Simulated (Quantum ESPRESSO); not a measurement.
**Input and output of a self-consistent single point for La2O3 (P-3m1, 5 atoms in the cell) (Quantum ESPRESSO)**

Method: PBE, GBRV 1.5 ultrasoft (PBE) pseudopotentials (plane waves; Quantum ESPRESSO 7.5).

The input file:

```fortran
&control
 calculation = 'scf',
 prefix = 'pwscf',
 outdir = './tmp',
 pseudo_dir = './',
 tprnfor = .true.,
 tstress = .true.,
/
&system
 ibrav = 4,
 A = 3.959081661,
 C = 6.155956000,
 nat = 5,
 ntyp = 2,
 ecutwfc = 40,
 ecutrho = 200,
 occupations = 'fixed',
 nbnd = 22,
/
&electrons
 conv_thr = 1.0d-10,
 mixing_beta = 0.7,
/
ATOMIC_SPECIES
La   138.9055  la_pbe_v1.uspp.F.UPF
O     15.9990  o_pbe_v1.2.uspp.F.UPF
ATOMIC_POSITIONS angstrom
La    1.979540830    1.142888431    4.640113395
La    0.000000000    2.285776863    1.515842605
O     1.979540830    1.142888431    2.179885579
O     0.000000000    2.285776863    3.976070421
O     0.000000000    0.000000000    0.000000000
K_POINTS automatic
7 7 4  0 0 0
```

Log, with long lists cut:

```
     G-vector sticks info
     --------------------
     sticks:   dense  smooth     PW     G-vecs:    dense   smooth      PW
     Sum         769     613    187                26897    19151    3103

     bravais-lattice index     =            4
     lattice parameter (alat)  =       7.4816  a.u.
     unit-cell volume          =     563.9124 (a.u.)^3
     number of atoms/cell      =            5
     number of atomic types    =            2
     number of electrons       =        40.00
     number of Kohn-Sham states=           22
     kinetic-energy cutoff     =      40.0000  Ry
     charge density cutoff     =     200.0000  Ry
     scf convergence threshold =      1.0E-10
     mixing beta               =       0.7000
     number of iterations used =            8  plain     mixing
     Exchange-correlation= SLA  PW   PBE  PBE
                           (   1   4   3   4   0   0   0)

     crystal axes: (cart. coord. in units of alat)
               a(1) = (   1.000000   0.000000   0.000000 )
               a(2) = (  -0.500000   0.866025   0.000000 )
               a(3) = (   0.000000   0.000000   1.554895 )

     reciprocal axes: (cart. coord. in units 2 pi/alat)
               b(1) = (  1.000000  0.577350 -0.000000 )
               b(2) = (  0.000000  1.154701  0.000000 )
               b(3) = (  0.000000 -0.000000  0.643130 )

     ./la_pbe_v1.uspp.F.UPF
     Pseudo is Ultrasoft + core correction, Zval = 11.0
     Using radial grid of  995 points,  8 beta functions with:
     Q(r) pseudized with  8 coefficients,  rinner =    1.700   1.700   1.700
                                                       1.700   1.700   1.700
                                                       1.700

     ./o_pbe_v1.2.uspp.F.UPF
     Pseudo is Ultrasoft + core correction, Zval =  6.0
     Using radial grid of  737 points,  5 beta functions with:
     Q(r) pseudized with  8 coefficients,  rinner =    0.900   0.900   0.900
                                                       0.900   0.900

     atomic species   valence    mass     pseudopotential
     La               11.00   138.90550     La( 1.00)
     O                 6.00    15.99900     O ( 1.00)

     12 Sym. Ops., with inversion, found

   Cartesian axes

     site n.     atom                  positions (alat units)
         1        La     tau(   1) = (   0.5000000   0.2886751   1.1720176  )
         2        La     tau(   2) = (   0.0000000   0.5773503   0.3828773  )
         3        O      tau(   3) = (   0.5000000   0.2886751   0.5506038  )
         4        O      tau(   4) = (   0.0000000   0.5773503   1.0042911  )
         5        O      tau(   5) = (   0.0000000   0.0000000   0.0000000  )

     number of k points=    28
                       cart. coord. in units 2pi/alat
        k(    1) = (   0.0000000   0.0000000   0.0000000), wk =   0.0102041
        k(    2) = (   0.0000000   0.0000000   0.1607826), wk =   0.0204082
        k(    3) = (   0.0000000   0.0000000  -0.3215651), wk =   0.0102041
   [... 25 lines left out ...]

     Dense  grid:    26897 G-vectors     FFT dimensions: (  36,  36,  54)

     Smooth grid:    19151 G-vectors     FFT dimensions: (  32,  32,  48)

     Initial potential from superposition of free atoms

     starting charge      39.9359, renormalised to      40.0000

     negative rho (up, down):  1.386E-01 0.000E+00

     Self-consistent Calculation

     iteration #  1     ecut=    40.00 Ry     beta= 0.70
     Davidson diagonalization with overlap
     ethr =  1.00E-02,  avg # of iterations =  2.0

     negative rho (up, down):  1.384E-01 0.000E+00

     total energy              =    -301.84637442 Ry
     estimated scf accuracy    <       1.84784832 Ry

     iteration #  2     ecut=    40.00 Ry     beta= 0.70
     Davidson diagonalization with overlap
     ethr =  4.62E-03,  avg # of iterations =  5.9

     negative rho (up, down):  5.135E-02 0.000E+00

     total energy              =    -300.84839424 Ry
     estimated scf accuracy    <      10.46488692 Ry

     iteration #  3     ecut=    40.00 Ry     beta= 0.70
     Davidson diagonalization with overlap
     ethr =  4.62E-03,  avg # of iterations =  5.0

     negative rho (up, down):  6.698E-02 0.000E+00

     total energy              =    -302.85566872 Ry
     estimated scf accuracy    <       0.11768070 Ry

   [... 10 blocks of this kind left out ...]

     iteration # 14     ecut=    40.00 Ry     beta= 0.70
     Davidson diagonalization with overlap
     ethr =  4.07E-12,  avg # of iterations =  5.0

     negative rho (up, down):  9.862E-02 0.000E+00

     total energy              =    -302.84903497 Ry
     estimated scf accuracy    <          1.3E-09 Ry

     iteration # 15     ecut=    40.00 Ry     beta= 0.70
     Davidson diagonalization with overlap
     ethr =  3.34E-12,  avg # of iterations =  3.1

     negative rho (up, down):  9.862E-02 0.000E+00

     End of self-consistent calculation

          k = 0.0000 0.0000 0.0000 (  2417 PWs)   bands (ev):

   -20.3384 -20.1198  -7.2147  -5.9693  -5.5464  -3.7648  -3.7648  -3.5483
    -3.5483  -3.4651  -2.6862   7.3223   7.3223   7.4832   7.4832   7.5914
     8.0117   9.2701   9.2701   9.5354  13.9399  14.2201

          k = 0.0000 0.0000 0.1608 (  2405 PWs)   bands (ev):

   -20.3077 -20.1524  -7.1329  -5.9727  -5.7011  -3.7368  -3.7368  -3.5772
    -3.5772  -3.3444  -2.7020   7.1014   7.1014   7.2546   7.6943   7.6943
     8.3672   9.2406   9.3094   9.3094  14.1045  14.2978

   [... 26 blocks of this kind left out ...]

     highest occupied, lowest unoccupied level (ev):     9.6042   13.5141

!    total energy              =    -302.84903497 Ry
     estimated scf accuracy    <          4.7E-12 Ry

     The total energy is the sum of the following terms:
     one-electron contribution =     -27.61362320 Ry
     hartree contribution      =      39.97373462 Ry
     xc contribution           =    -120.77646754 Ry
     ewald contribution        =    -194.43267886 Ry

     convergence has been achieved in  15 iterations

     negative rho (up, down):  9.862E-02 0.000E+00

     Forces acting on atoms (cartesian axes, Ry/au):

     atom    1 type  1   force =     0.00000000   -0.00000000   -0.00491182
     atom    2 type  1   force =     0.00000000    0.00000000    0.00491182
     atom    3 type  2   force =     0.00000000    0.00000000   -0.00110385
     atom    4 type  2   force =    -0.00000000   -0.00000000    0.00110385
     atom    5 type  2   force =     0.00000000    0.00000000    0.00000000

     Total force =     0.007120     Total SCF correction =     0.000006

     negative rho (up, down):  9.862E-02 0.000E+00
          total   stress  (Ry/bohr**3)                   (kbar)     P=       -6.14
  -0.00006096   0.00000000   0.00000000           -8.97        0.00        0.00
   0.00000000  -0.00006096   0.00000000            0.00       -8.97        0.00
   0.00000000   0.00000000  -0.00000339            0.00        0.00       -0.50

   JOB DONE.
```

The run converged in 15 iterations.

The starting cell comes from a database of computed structures (which also holds hypothetical and non-ambient phases and stackings), without a prior relaxation at this level. Its lattice was rescaled by a random factor within 2.5 % of one.

Cost on one core of a shared machine: roughly 2 min.
